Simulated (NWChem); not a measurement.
|  | SMILES | formula | geometry optimised at |
|---|---|---|---|
| A | [SiH3][Si@H]1N=CO1 | CH5NOSi2 | B3LYP/6-31G* (spherical d) |
| B | N#CO[SiH2][SiH3] | CH5NOSi2 | B3LYP/6-31G* (spherical d) |
| C | [SiH2]1[Si@@H](O)N=C1 | CH5NOSi2 | B3LYP/6-31G* (spherical d) |
| D | N(=C=O)[SiH2][SiH3] | CH5NOSi2 | B3LYP/6-31G* (spherical d) |

Question: Rank by dipole moment, lowest first, as NWChem gives it at TPSSh/def2-TZVP. Flexible species stand in one conformer each, which need not be the lowest.

Answer: C (0.90 D), A (1.45 D), D (2.23 D), B (4.63 D)
